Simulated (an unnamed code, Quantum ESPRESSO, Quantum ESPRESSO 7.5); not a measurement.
# Band edges of 1T-PbSe2, 1 layer under strain

How do the band edges of 1T-PbSe2, 1 layer move against the vacuum when the sheet is stretched?

Calculated with Quantum ESPRESSO 7.5; plane-wave DFT, PBE, GBRV ultrasoft pseudopotentials (geometry by the unnamed code with PAW datasets; geometry under PBE).

This is a report of a sequence of runs, with most program output left out.

## (1) Set-up

The cell holds 3 atoms: 2 Se and 1 Pb. Cell: a = 3.625 Å, b = 3.625 Å, c = 17.858 Å, α = 90.0°, β = 90.0°, γ = 120.0°. It derives from PbSe2. Vacuum lies along c.

Structure file:

```cif
data_structure
_symmetry_space_group_name_H-M 'P 1'
_symmetry_Int_Tables_number 1
_cell_length_a 3.6248
_cell_length_b 3.6248
_cell_length_c 17.8575
_cell_angle_alpha 90.000
_cell_angle_beta 90.000
_cell_angle_gamma 120.000
_cell_volume 203.20
loop_
_atom_site_label
_atom_site_type_symbol
_atom_site_fract_x
_atom_site_fract_y
_atom_site_fract_z
_atom_site_occupancy
Se1 Se 0.66667 0.33333 0.41999 1
Pb2 Pb 0.00000 0.00000 0.50000 1
Se3 Se 0.33333 0.66667 0.58001 1
```

This sheet is a model structure: its symmetry is held, and its stability is not tested here.

## (2) Geometry from the unnamed code

The geometry comes first, from a plane-wave PAW code, so that the later runs on this slab share one structure.

input.yaml reads:

```yaml
crystal:
  lattice:
    - [3.624842, 0.0, 0.0]
    - [-1.812421, 3.1392052567, 0.0]
    - [0.0, 0.0, 17.8575020502]
  atoms:
    - { symbol: Se, position: [0.6666666667, 0.3333333333, 0.4199915519] }
    - { symbol: Pb, position: [0.0, 0.0, 0.5] }
    - { symbol: Se, position: [0.3333333333, 0.6666666667, 0.5800084481] }
kpoints:
  mp_grid: { grid: [12, 12, 1] }
hamiltonian:
  xc: pbe
scf:
  occupations: { method: fermi_dirac, width: 0.05 }
  convergence: { dr2_threshold: 1.0e-08 }
efield:
  axis: 3
  dipole_correction: true
  ramp_position: 0.97
  ramp_width: 0.04
relax:
  f_tol: 0.01
  cell: { fix: [c, alpha, beta] }
output:
  write_potential: true
  write_density: true
  volumetric_format: npy
```

Command:

```
dft run input.yaml --threads 4 --pin off --max-ram 8192MiB --backend cpu --events-out ev --progress --plain --runs-dir out
```

The job ended after 14 s (4 threads of Arm Neoverse V2, shared host; peak memory 0.56 GiB; 51 s of CPU time).

Step by step:

| step | energy less that of the first step (eV) | largest force component (eV/Å) | pressure (GPa) | volume (Å³) |
| --- | --- | --- | --- | --- |
| 1 | 0.0000 | 4.8779 | 11.47 | 203.20 |
| 2 | -1.5749 | 1.6868 | 5.14 | 210.20 |
| 3 | -2.0865 | 0.7094 | 1.89 | 230.83 |
| 4 | -2.1990 | 0.1831 | 0.49 | 242.15 |
| 5 | -2.2092 | 0.0302 | 0.08 | 246.68 |
| 6 | -2.2095 | 0.0036 | 0.00 | 247.38 |
| 7* | -2.2113 | 0.0041 | 0.01 | 247.38 |

Relaxation steps marked * repeat the geometry before them on a plane-wave basis chosen anew for their cell, so energy and pressure can jump there.

```csv
cell as run,before,after,change
a (Å),3.625,3.999,+10.3 %
b (Å),3.625,3.999,+10.3 %
```

The atoms that moved most (Å, along periodic axes as changes of fractional coordinates times the final cell, across vacuum about the mean position):

```csv
atom,dx,dy,dz,length
Se1,0.000,0.000,-0.247,0.247
Se3,0.000,0.000,0.247,0.247
```

Final coordinates:

```cif
data_structure
_symmetry_space_group_name_H-M 'P 1'
_symmetry_Int_Tables_number 1
_cell_length_a 3.9995
_cell_length_b 3.9995
_cell_length_c 17.8575
_cell_angle_alpha 90.000
_cell_angle_beta 90.000
_cell_angle_gamma 120.000
_cell_volume 247.38
loop_
_atom_site_label
_atom_site_type_symbol
_atom_site_fract_x
_atom_site_fract_y
_atom_site_fract_z
_atom_site_occupancy
Se1 Se 0.66667 0.33333 0.40615 1
Pb2 Pb 0.00000 0.00000 0.50000 1
Se3 Se 0.33333 0.66667 0.59385 1
```

Read from the output:

- free energy: -22844.6023 eV
- energy at zero smearing: -22844.5989 eV
- smearing term TS: 0.006776 eV
- Fermi energy: -1.338 eV
- gap by band count: 0.1275 eV
- symmetry operations: 6
- work function of the upper face: 5.928 eV
- work function of the lower face: 5.928 eV
- dipole along the normal: -1.24e-5 e·Å

## (3) Running the series

Under ESM bc1 levels count from the vacuum, or from the mean of the two vacuum levels where the sheet has a dipole, so band edges at unlike strains can be compared.

Level of this step: plane-wave DFT, PBE, GBRV ultrasoft pseudopotentials (Quantum ESPRESSO 7.5).

run.py reads:

```python
import json
import numpy as np
from ase import Atoms
from ase.calculators.espresso import Espresso, EspressoProfile

profile = EspressoProfile(command='mpirun -n 4 pw.x -nk 4', pseudo_dir='../pseudo')
pseudopotentials = {'Pb': 'pb_pbe_v1.uspp.F.UPF', 'Se': 'se_pbe_v1.uspp.F.UPF'}
system = {'ecutwfc': 40, 'ecutrho': 200, 'occupations': 'smearing', 'smearing': 'fd', 'degauss': 0.002}


def calculator(name, kpts, **extra):
    data = dict(control=dict(tprnfor=True, verbosity='high', disk_io='none'),
                system=system | extra,
                electrons=dict(conv_thr=1e-09, mixing_beta=0.4, mixing_mode='plain',
                               electron_maxstep=100))
    return Espresso(profile=profile, directory=name, pseudopotentials=pseudopotentials, kpts=kpts, input_data=data)


def centre(atoms):
    z = atoms.positions[:, 2]
    atoms.positions[:, 2] -= (z.max() + z.min()) / 2  # ESM wants the slab about z = 0
    return atoms

sheet = Atoms(
    ['Se', 'Pb', 'Se'],
    scaled_positions=[
        [0.6666666667, 0.3333333333, 0.4061470496],
        [0.0000000000, 0.0000000000, 0.5000000028],
        [0.3333333333, 0.6666666667, 0.5938529475]],
    cell=[
        [3.999478216716, 0.000000000000, 0.000000000000],
        [-1.999739108358, 3.463649737558, 0.000000000000],
        [0.000000000000, 0.000000000000, 17.857502050200]],
    pbc=True)

rows = []
for strain in [-0.03, -0.015, 0.0, 0.015, 0.03]:
    atoms = sheet.copy()
    atoms.set_cell(sheet.cell.array * [[1 + strain], [1 + strain], [1]], scale_atoms=True)
    atoms = centre(atoms)
    atoms.calc = calculator(f's{strain:+.3f}', (12, 12, 1), assume_isolated='esm', esm_bc='bc1', nbnd=17)
    energy = atoms.get_potential_energy()
    levels = np.array([atoms.calc.get_eigenvalues(kpt=i) for i in range(len(atoms.calc.get_ibz_k_points()))])
    top, bottom = levels[:, 12].max(), levels[:, 13].min()
    direct = (levels[:, 13] - levels[:, 12]).min()
    rows.append([strain, energy, top, bottom, direct])
    print(f'strain {strain:+.3f}: E = {energy:.5f} eV, valence top {top:.3f}, conduction bottom {bottom:.3f}, '
          f'gap {bottom - top:.3f}, least direct gap {direct:.3f} eV')

x, energy, top, bottom, direct = np.array(rows).T
area = np.linalg.norm(np.cross(*sheet.cell[:2]))
stiffness = np.polyfit(x, energy, 2)[0] / area * 16.0218  # C11 + C12, heights clamped
print(f'valence and conduction edges move by {np.polyfit(x, top, 1)[0]:.2f} and {np.polyfit(x, bottom, 1)[0]:.2f} eV per unit biaxial strain')
print(f'C11 + C12 with clamped heights: {stiffness:.1f} N/m')
json.dump(dict(rows=rows, stiffness=stiffness), open('result.json', 'w'))
```

Command:

```
OMP_NUM_THREADS=1 python run.py
```

Hardware: 4 MPI ranks.

This step gave:

```
biaxial stiffness : 71.14 N/m
```

Band edge from the vacuum level against biaxial strain:

| biaxial strain (%) | valence top (eV) | conduction bottom (eV) |
| --- | --- | --- |
| -3.00 | -5.82 | -5.75 |
| -1.50 | -5.92 | -5.83 |
| 0.00 | -6.02 | -5.90 |
| 1.50 | -6.11 | -5.97 |
| 3.00 | -6.19 | -6.03 |

Gap against biaxial strain:

```csv
biaxial strain (%),on the mesh (eV),least direct (eV)
-3.00,0.0634,0.401
-1.50,0.0927,0.388
0.00,0.117,0.374
1.50,0.137,0.358
3.00,0.152,0.341
```

The energy over the lowest by biaxial strain:

```csv
biaxial strain (%),energy over the lowest (meV)
-3.00,59.8
-1.50,14.2
0.00,0
1.50,13.4
3.00,50.8
```

## (4) The script: PBE, SG15 norm-conserving

Level of this step: plane-wave DFT, PBE, SG15 norm-conserving pseudopotentials (Quantum ESPRESSO 7.5).

run.py, as its differences from the input of step 3:

```diff
@@ -6,4 +6,4 @@
 profile = EspressoProfile(command='mpirun -n 4 pw.x -nk 4', pseudo_dir='../pseudo')
-pseudopotentials = {'Pb': 'pb_pbe_v1.uspp.F.UPF', 'Se': 'se_pbe_v1.uspp.F.UPF'}
-system = {'ecutwfc': 40, 'ecutrho': 200, 'occupations': 'smearing', 'smearing': 'fd', 'degauss': 0.002}
+pseudopotentials = {'Pb': 'Pb_ONCV_PBE-1.2.upf', 'Se': 'Se_ONCV_PBE-1.2.upf'}
+system = {'ecutwfc': 60, 'ecutrho': 240, 'occupations': 'smearing', 'smearing': 'fd', 'degauss': 0.002}
```

Command:

```
OMP_NUM_THREADS=1 python run.py
```

Hardware: 4 MPI ranks.

Read from the output:

```
biaxial stiffness : 71.46 N/m
```

Band edge from the vacuum level against biaxial strain:

```csv
biaxial strain (%),valence top (eV),conduction bottom (eV)
-3.00,-5.81,-5.75
-1.50,-5.92,-5.83
0.00,-6.01,-5.90
1.50,-6.10,-5.97
3.00,-6.18,-6.03
```

Gap against biaxial strain:

```
biaxial strain (%)  on the mesh (eV)  least direct (eV)
             -3.00            0.0585              0.396
             -1.50            0.0876              0.383
              0.00             0.112              0.369
              1.50             0.132              0.352
              3.00             0.147              0.335
```

The energy over the lowest by biaxial strain:

```csv
biaxial strain (%),energy over the lowest (meV)
-3.00,63.6
-1.50,16.0
0.00,0
1.50,11.7
3.00,47.6
```

## (5) The arithmetic

Under equal strain ε in the plane, E = A (C11 + C12) ε². From the points at ±1.5 %: d²E/dε² = (14.22 + 13.36 − 2 × 0.00) meV / 0.015² = 123 eV, and 123/(2 × 13.853 Å²) × 16.02 = 71 N/m.

## (6) What came out

| Quantity | Value |
| --- | --- |
| C11 + C12, heights clamped, PBE, GBRV ultrasoft | 71 N/m |
| gap on the mesh at zero strain, PBE, GBRV ultrasoft | 0.12 eV |
| valence top below the vacuum at zero strain, PBE, GBRV ultrasoft | 6.02 eV |
| shift of the valence top per unit biaxial strain, PBE, GBRV ultrasoft | -6.2 eV |
| shift of the conduction bottom per unit biaxial strain, PBE, GBRV ultrasoft | -4.7 eV |
| C11 + C12, heights clamped, PBE, SG15 norm-conserving | 71 N/m |
| gap on the mesh at zero strain, PBE, SG15 norm-conserving | 0.11 eV |
| valence top below the vacuum at zero strain, PBE, SG15 norm-conserving | 6.01 eV |
| shift of the valence top per unit biaxial strain, PBE, SG15 norm-conserving | -6.2 eV |
| shift of the conduction bottom per unit biaxial strain, PBE, SG15 norm-conserving | -4.7 eV |

What this shows: The sheet's biaxial stiffness comes to 71 N/m and its gap at zero strain to 0.12 eV (PBE, GBRV ultrasoft). From −3 % to +3 % the gap on the mesh goes from 0.06 to 0.15 eV; it is indirect at every strain. Heights are clamped under strain, which makes a sheet with several atomic planes too stiff. Semilocal gaps are too small. Spin-orbit coupling is left out; depending on the atoms that carry the levels of interest, it can split and shift them by tenths of an eV to an eV or more.

[Logs are printed without paths, hosts, clocks, repeated set-up lines and the standing remarks that a program may print on its own settings, such as how far it seeks lower states.]

[Hosts, paths, dates, database ids (printed as entryN), source tags and the programs' standing remarks are cut or masked in the printed files.]

[Maps of the electrostatic potential energy from the unnamed code leave out the sawtooth potential of an applied field or a dipole correction, so their vacuum need not be flat; planar profiles and work functions include it.]
